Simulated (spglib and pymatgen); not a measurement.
Er₂Nb₃Ge₄: one structure

Data:

```xyz
36
Lattice="7.0067 0.0000 0.0000 0.0000 13.5939 0.0000 0.0000 0.0000 7.1816" Properties=species:S:1:pos:R:3 pbc="T T T"
Er     3.4768    12.3085     2.3388
Er     3.5299     1.2854     4.8428
Er     0.0266     1.2854     5.9296
Er     6.9801    12.3085     1.2520
Er     6.9801     8.0824     1.2520
Er     0.0266     5.5115     5.9296
Er     3.5299     5.5115     4.8428
Er     3.4768     8.0824     2.3388
Nb     4.6601     3.3985     0.0865
Nb     2.3465    10.1955     7.0951
Nb     5.8499    10.1955     3.6773
Nb     1.1568     3.3985     3.5043
Nb     5.8899     5.0791     2.3612
Nb     1.1167     8.5148     4.8204
Nb     4.6201     8.5148     5.9520
Nb     2.3866     5.0791     1.2296
Nb     2.3866     1.7179     1.2296
Nb     4.6201    11.8761     5.9520
Nb     1.1167    11.8761     4.8204
Nb     5.8899     1.7179     2.3612
Ge     5.6433     3.3985     4.5926
Ge     1.3634    10.1955     2.5890
Ge     4.8667    10.1955     1.0018
Ge     2.1400     3.3985     6.1798
Ge     3.7876     3.3985     2.7237
Ge     3.2191    10.1955     4.4579
Ge     6.7224    10.1955     6.3145
Ge     0.2843     3.3985     0.8671
Ge     4.7317     6.2334     0.2720
Ge     2.2749     7.3606     6.9096
Ge     5.7783     7.3606     3.8628
Ge     1.2284     6.2334     3.3188
Ge     1.2284     0.5636     3.3188
Ge     5.7783    13.0303     3.8628
Ge     2.2749    13.0303     6.9096
Ge     4.7317     0.5636     0.2720
```

Q: Reduce this cell to its standard setting and name the space group.

A: Orthorhombic, point group mmm, Pearson symbol oP36; the primitive cell holds 36 atoms. Sites, in one of the equivalent choices of origin:

Space group Pnma (No. 62); a = 7.0067 Å, b = 13.5939 Å, c = 7.1816 Å, α = β = γ = 90.00°

```json
[
 {"atom": "Er", "site": "8d", "symmetry": "1", "x": "0.0038", "y": "0.0946", "z": "0.8257"},
 {"atom": "Nb", "site": "4c", "symmetry": ".m.", "x": "0.1651", "y": "0.2500", "z": "0.4880"},
 {"atom": "Nb", "site": "8d", "symmetry": "1", "x": "0.3406", "y": "0.1264", "z": "0.1712"},
 {"atom": "Ge", "site": "4c", "symmetry": ".m.", "x": "0.1946", "y": "0.7500", "z": "0.3605"},
 {"atom": "Ge", "site": "4c", "symmetry": ".m.", "x": "0.0406", "y": "0.2500", "z": "0.1207"},
 {"atom": "Ge", "site": "8d", "symmetry": "1", "x": "0.1753", "y": "0.0415", "z": "0.4621"}
]
```

The structure is the DFT-relaxed one (GGA, GGA+U or r2SCAN) of Materials Project entry mp-1202972. Analysis: spglib and pymatgen, 0.01 Å.
